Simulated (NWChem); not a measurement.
System: C2H4F2Si; SMILES C([SiH](F)F)=C

Input file for NWChem:

```
start job
memory heap 200 mb stack 900 mb global 1100 mb
geometry units angstroms noautosym nocenter noautoz
  Si    -0.039496     0.481457    -0.389720
  F      1.517339     0.478672     0.049051
  F     -0.801256     1.533703     0.572091
  C     -0.700101    -1.221747    -0.135803
  C      0.081501    -2.213321     0.309567
  H     -0.136485     1.008859    -1.769791
  H     -1.754073    -1.433993    -0.356403
  H      1.138828    -2.047371     0.542716
  H     -0.298455    -3.229406     0.463098
end
basis spherical
  * library def2-svp
end
dft
  xc xpbe96 cpbe96
  iterations 150
end
cosmo
  do_cosmo_smd true
  solvent dmso
end
task dft energy
```

Geometry: optimised at PBE0/def2-SVP. Solvent: dimethyl sulfoxide.

Level: PBE/def2-SVP with SMD (1 M gas to 1 M solution), gas-phase geometry. Reactions with the solvent are ignored.

Q: Give the results of this calculation. (PBE/def2-SVP, SMD on the gas-phase geometry.) Quantities: solvation free energy (kcal/mol); cavity-dispersion-structure term (kcal/mol); dipole in solution (D).

A: 
- solvation free energy (kcal/mol): -0.7
- cavity-dispersion-structure term (kcal/mol): 2.4
- dipole in solution (D): 2.55
